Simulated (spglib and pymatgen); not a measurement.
ErCuSi: one structure

The cell below is in an arbitrary setting: basis, origin, orientation and order of atoms are not standard.

```xyz
6
Lattice="6.6902 4.8945 -6.0228 6.7971 2.8314 0.7546 7.5528 2.0694 -3.1928" Properties=species:S:1:pos:R:3 pbc="T T T"
Cu    11.9566     4.2882    -3.0357
Cu    15.3195     6.3917    -4.9176
Er    16.9831     7.7872    -6.9881
Er    13.5846     6.3715    -7.3654
Si    11.9209     4.9760    -5.2949
Si     8.5580     2.8726    -3.4131
```

Q: Determine the space group and list the independent atoms.

A: Hexagonal, point group 6/mmm, Pearson symbol hP6; the primitive cell holds 6 atoms. Sites, in one of the equivalent choices of origin:

Space group P6₃/mmc (No. 194); a = b = 4.091 Å, c = 7.402 Å, α = β = 90.00°, γ = 120.00°

```csv
atom,site,symmetry,x,y,z
Er,2a,-3m.,0.0000,0.0000,0.0000
Si,2d,-6m2,0.6667,0.3333,0.2500
Cu,2c,-6m2,0.3333,0.6667,0.2500
```

Structure: Materials Project mp-8122, relaxed with DFT. (spglib and pymatgen; tolerance 0.01 Å.)
